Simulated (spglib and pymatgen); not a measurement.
Space group C2/c (No. 15); a = 5.4965 Å, b = 9.4885 Å, c = 10.8791 Å, α = γ = 90.00°, β = 99.85°

```tsv
atom	site	symmetry	x	y	z
Na	4e	2	0.0000	0.0869	0.7500
Na	8f	1	0.2382	0.0816	0.5020
Na	4c	-1	0.2500	0.2500	0.0000
Ru	4e	2	0.0000	0.5802	0.2500
Ru	4e	2	0.0000	0.2462	0.2500
O	8f	1	0.3533	0.2271	0.3530
O	8f	1	0.0963	0.4129	0.1497
O	8f	1	0.1459	0.0986	0.1457
```

Task: Expand the sites to the full conventional cell.

Result: 48 atoms, in fractional coordinates:

| atom | x | y | z |
|---|---|---|---|
| Na | 0.0000 | 0.0869 | 0.7500 |
| Na | 0.0000 | 0.9131 | 0.2500 |
| Na | 0.5000 | 0.4131 | 0.2500 |
| Na | 0.5000 | 0.5869 | 0.7500 |
| Na | 0.2382 | 0.0816 | 0.5020 |
| Na | 0.2382 | 0.9184 | 0.0020 |
| Na | 0.2618 | 0.4184 | 0.4980 |
| Na | 0.2618 | 0.5816 | 0.9980 |
| Na | 0.7382 | 0.4184 | 0.0020 |
| Na | 0.7382 | 0.5816 | 0.5020 |
| Na | 0.7618 | 0.0816 | 0.9980 |
| Na | 0.7618 | 0.9184 | 0.4980 |
| Na | 0.2500 | 0.2500 | 0.0000 |
| Na | 0.2500 | 0.7500 | 0.5000 |
| Na | 0.7500 | 0.2500 | 0.5000 |
| Na | 0.7500 | 0.7500 | 0.0000 |
| Ru | 0.0000 | 0.4198 | 0.7500 |
| Ru | 0.0000 | 0.5802 | 0.2500 |
| Ru | 0.5000 | 0.0802 | 0.2500 |
| Ru | 0.5000 | 0.9198 | 0.7500 |
| Ru | 0.0000 | 0.2462 | 0.2500 |
| Ru | 0.0000 | 0.7538 | 0.7500 |
| Ru | 0.5000 | 0.2538 | 0.7500 |
| Ru | 0.5000 | 0.7462 | 0.2500 |
| O | 0.1467 | 0.2729 | 0.6470 |
| O | 0.1467 | 0.7271 | 0.1470 |
| O | 0.3533 | 0.2271 | 0.3530 |
| O | 0.3533 | 0.7729 | 0.8530 |
| O | 0.6467 | 0.2271 | 0.1470 |
| O | 0.6467 | 0.7729 | 0.6470 |
| O | 0.8533 | 0.2729 | 0.8530 |
| O | 0.8533 | 0.7271 | 0.3530 |
| O | 0.0963 | 0.4129 | 0.1497 |
| O | 0.0963 | 0.5871 | 0.6497 |
| O | 0.4037 | 0.0871 | 0.8503 |
| O | 0.4037 | 0.9129 | 0.3503 |
| O | 0.5963 | 0.0871 | 0.6497 |
| O | 0.5963 | 0.9129 | 0.1497 |
| O | 0.9037 | 0.4129 | 0.3503 |
| O | 0.9037 | 0.5871 | 0.8503 |
| O | 0.1459 | 0.0986 | 0.1457 |
| O | 0.1459 | 0.9014 | 0.6457 |
| O | 0.3541 | 0.4014 | 0.8543 |
| O | 0.3541 | 0.5986 | 0.3543 |
| O | 0.6459 | 0.4014 | 0.6457 |
| O | 0.6459 | 0.5986 | 0.1457 |
| O | 0.8541 | 0.0986 | 0.3543 |
| O | 0.8541 | 0.9014 | 0.8543 |

The structure is the DFT-relaxed one (GGA, GGA+U or r2SCAN) of Materials Project entry mp-556058. By spglib and pymatgen, symprec 0.01 Å.
